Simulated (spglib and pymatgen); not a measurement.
```
CELL_PARAMETERS angstrom
      7.96028     0.00000     0.00000
      0.00000     6.84946     0.00000
      0.00000     0.00000     6.41357
ATOMIC_POSITIONS crystal
  Li 0.00000 0.15620 0.50347
  Li 0.50000 0.84380 0.00347
  Li 0.24505 0.32510 0.99649
  Li 0.25495 0.67490 0.49649
  Li 0.75495 0.32510 0.99649
  Li 0.74505 0.67490 0.49649
  Sb 0.00000 0.82637 0.99533
  Sb 0.50000 0.17363 0.49533
  S  0.00000 0.14845 0.11916
  S  0.50000 0.85155 0.61916
  S  0.00000 0.82017 0.62897
  S  0.50000 0.17983 0.12897
  S  0.24140 0.66499 0.11560
  S  0.25860 0.33501 0.61560
  S  0.75860 0.66499 0.11560
  S  0.74140 0.33501 0.61560
```

**Question.** Give the reciprocal lattice vectors (with 2π) and the volume of the Brillouin zone.

**Answer.** rows in 1/Å:
```
0.7893  0.0000  0.0000
0.0000  0.9173  0.0000
0.0000  0.0000  0.9797
```

Zone volume 0.7093 Å⁻³.

**Question.** How many irreducible k-points remain of a Γ-centred 4×4×4 mesh, with time reversal?

**Answer.** 27 of 64.

The structure is the DFT-relaxed one (GGA, GGA+U or r2SCAN) of Materials Project entry mp-756316. (spglib and pymatgen; tolerance 0.01 Å.)
